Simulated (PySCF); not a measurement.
Gas-phase reaction: 4 H2BNH2 → B2H6 + 2 HBNH + 2 NH3

Method: PySCF energies (xtb for GFN2) plus ideal-gas RRHO corrections (1 bar). † marks an energy on the PBE0/def2-TZVP geometry and frequencies; other levels use their own. 6-31G* has spherical d functions here. All species are closed-shell singlets. B3LYP is the form with VWN-RPA correlation. H2BNH2, HBNH: computed as isolated molecules; such fragments, hydroxides, amides, oligomers or adducts are transient or little studied in the gas. The harmonic model lacks anharmonicity and excited electronic states, which grow with temperature; levels with a mode under 35 cm⁻¹ are left out.

ΔH° and ΔS° at 298 K: B3LYP/6-31G* 435 kJ, 122 J/K; B3LYP/def2-TZVP† 400 kJ, 124 J/K; GFN2-xTB 388 kJ, 127 J/K; M06-2X/def2-TZVP† 408 kJ, 124 J/K; PBE/def2-SVP 420 kJ, 124 J/K; PBE0/def2-QZVP† 397 kJ, 124 J/K.

**Question.** With the heat capacities included, give log10 K (1 bar) at 800, 1000, 1200, 1400, 1800 K from B3LYP/6-31G*, B3LYP/def2-TZVP†, GFN2-xTB, M06-2X/def2-TZVP†, PBE/def2-SVP, PBE0/def2-QZVP†.

**Answer.** 
| T (K) | B3LYP/6-31G* | B3LYP/def2-TZVP† | GFN2-xTB | M06-2X/def2-TZVP† | PBE/def2-SVP | PBE0/def2-QZVP† |
|---|---|---|---|---|---|---|
| 800 | -21.7 | -19.3 | -18.4 | -19.8 | -20.7 | -19.1 |
| 1000 | -16.0 | -14.0 | -13.2 | -14.4 | -15.1 | -13.8 |
| 1200 | -12.2 | -10.4 | -9.8 | -10.8 | -11.4 | -10.3 |
| 1400 | -9.4 | -7.9 | -7.4 | -8.2 | -8.8 | -7.8 |
| 1800 | -5.8 | -4.6 | -4.1 | -4.8 | -5.3 | -4.5 |
